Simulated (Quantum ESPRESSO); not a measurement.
Input and output of a self-consistent single point for Na₂O (Fm-3m, 3 atoms in the cell) (Quantum ESPRESSO).

Level of theory: Wu-Cohen GGA, GBRV 1.5 ultrasoft (PBE) pseudopotentials (plane waves; Quantum ESPRESSO 7.5).

```xyz
3
Lattice="0.0000 2.7924 2.7924 2.7924 0.0000 2.7924 2.7924 2.7924 0.0000" Properties=species:S:1:pos:R:3 pbc="T T T"
Na     1.3962     1.3962     1.3962
Na     4.1886     4.1886     4.1886
O      0.0000     0.0000     0.0000
```

Reference input (self-consistent single point, DFT, PBE, plane waves, GBRV 1.5 ultrasoft (PBE) pseudopotentials): ecutwfc = 40 Ry; ecutrho = 200 Ry; occupations = fixed; potentials = {Na: na_pbe_v1.5.uspp.F.UPF, O: o_pbe_v1.2.uspp.F.UPF}; K_POINTS = automatic 7 7 7 0 0 0; nbnd = 20; conv_thr = 1e-11 Ry; mixing_beta = 0.5. This run's input differs from it in these lines:

```diff
@@ -15,2 +15,3 @@
  nbnd = 20,
+ input_dft = 'wc',
 /
```

Output (repeated stretches shortened):

```
     Self-consistent Calculation

     iteration #  1     ecut=    40.00 Ry     beta= 0.50

     total energy              =    -222.51108901 Ry
     estimated scf accuracy    <       0.77861005 Ry

     iteration #  2     ecut=    40.00 Ry     beta= 0.50

     total energy              =    -222.67884810 Ry
     estimated scf accuracy    <       0.66080861 Ry

     iteration #  3     ecut=    40.00 Ry     beta= 0.50

     total energy              =    -222.79456126 Ry
     estimated scf accuracy    <       0.01747100 Ry

   [... 6 blocks of this kind left out ...]

     iteration # 10     ecut=    40.00 Ry     beta= 0.50

     total energy              =    -222.79791254 Ry
     estimated scf accuracy    <          3.2E-11 Ry

     iteration # 11     ecut=    40.00 Ry     beta= 0.50
     End of self-consistent calculation

     highest occupied, lowest unoccupied level (ev):     2.9425    4.8021

!    total energy              =    -222.79791254 Ry
     estimated scf accuracy    <          2.4E-12 Ry

     convergence has been achieved in  11 iterations

     Forces acting on atoms (cartesian axes, Ry/au):

     atom    1 type  1   force =     0.00000000    0.00000000    0.00000000
   [... zero for the other atoms too ...]

     Total force =     0.000000     Total SCF correction =     0.000000

          total   stress  (Ry/bohr**3)                   (kbar)     P=       -7.78
  -0.00005289  -0.00000000   0.00000000           -7.78       -0.00        0.00
  -0.00000000  -0.00005289   0.00000000           -0.00       -7.78        0.00
   0.00000000  -0.00000000  -0.00005289            0.00       -0.00       -7.78

   JOB DONE.
```

The run converged in 11 iterations. Against the reference run the pressure goes from 0.56 to -0.78 GPa and the gap on the mesh goes from 1.915 to 1.860 eV.

The starting cell comes from a database of computed structures (which also holds hypothetical and non-ambient phases and stackings), without a prior relaxation at this level. Its lattice was rescaled by a random factor within 2.5 % of one.
